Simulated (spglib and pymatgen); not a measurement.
Simulated powder pattern, Cu Kα1, λ = 1.54056 Å (kinematic, ideal powder, no thermal factors, no anomalous dispersion; the 14 strongest lines at most, above 1 %, up to 2θ = 90°):

```json
[
 {"2θ (°)": "21.67", "I/Imax (%)": "86"},
 {"2θ (°)": "28.09", "I/Imax (%)": "20"},
 {"2θ (°)": "30.84", "I/Imax (%)": "20"},
 {"2θ (°)": "32.13", "I/Imax (%)": "99"},
 {"2θ (°)": "33.38", "I/Imax (%)": "100"},
 {"2θ (°)": "35.76", "I/Imax (%)": "18"},
 {"2θ (°)": "36.90", "I/Imax (%)": "17"},
 {"2θ (°)": "46.08", "I/Imax (%)": "19"},
 {"2θ (°)": "47.01", "I/Imax (%)": "28"},
 {"2θ (°)": "48.82", "I/Imax (%)": "18"},
 {"2θ (°)": "56.47", "I/Imax (%)": "43"},
 {"2θ (°)": "58.87", "I/Imax (%)": "19"},
 {"2θ (°)": "64.99", "I/Imax (%)": "19"},
 {"2θ (°)": "66.47", "I/Imax (%)": "15"}
]
```

### Question
Which structure gives this pattern?
(A) Sr2P7I, P2₁3 (No. 198), a = b = c = 10.0365 Å, α = β = γ = 90.00°
(B) AlPI8, Pna2₁ (No. 33), a = 11.3162 Å, b = 10.7655 Å, c = 15.8578 Å, α = β = γ = 90.00°
(C) BaSrI4, P4/mmm (No. 123), a = b = 5.8071 Å, c = 8.2510 Å, α = β = γ = 90.00°
(D) Ba3SrI8, I4/mmm (No. 139), a = b = 8.2768 Å, c = 16.5427 Å, α = β = γ = 90.00°

### Answer
A, Sr2P7I, P2₁3 (No. 198), a = b = c = 10.0365 Å, α = β = γ = 90.00°

Other candidates: BaSrI4, DFT-relaxed, Materials Project mp-1178506; AlPI8, DFT-relaxed, Materials Project mp-568423; Ba3SrI8, DFT-relaxed, Materials Project mp-756235.

Structure: Materials Project mp-1195270, relaxed with DFT. Worked out with spglib and pymatgen to 0.01 Å.
